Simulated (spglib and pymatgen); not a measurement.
Space group I4/mcm (No. 140); a = b = 7.8343 Å, c = 13.7445 Å, α = β = γ = 90.00°

| atom | site | symmetry | x | y | z |
|---|---|---|---|---|---|
| Y | 4c | 4/m.. | 0.0000 | 0.0000 | 0.0000 |
| Y | 16l | ..m | 0.3457 | 0.1543 | 0.1403 |
| Bi | 4a | 422 | 0.0000 | 0.0000 | 0.2500 |
| Pd | 8h | m.2m | 0.1376 | 0.3624 | 0.0000 |

Question: Describe the stacking of atomic layers parallel to (001) and the surface mesh of an ideal cut.

Answer: Surface mesh 7.834 Å × 7.834 Å, angle 90.0°, area 61.38 Å². The stacking repeats (up to a lateral shift) every 6.872 Å. Layers (atoms within 0.1 Å grouped), per mesh:

```json
[
 {"layer": "1", "height (Å)": "0.00", "atoms": "Y4", "gap to next (Å)": "1.51"},
 {"layer": "2", "height (Å)": "1.51", "atoms": "Bi2", "gap to next (Å)": "1.51"},
 {"layer": "3", "height (Å)": "3.01", "atoms": "Y4", "gap to next (Å)": "1.93"},
 {"layer": "4", "height (Å)": "4.94", "atoms": "Pd4 Y2", "gap to next (Å)": "1.93"}
]
```

The structure is the DFT-relaxed one (GGA, GGA+U or r2SCAN) of Materials Project entry mp-1207753. (spglib and pymatgen; tolerance 0.01 Å.)
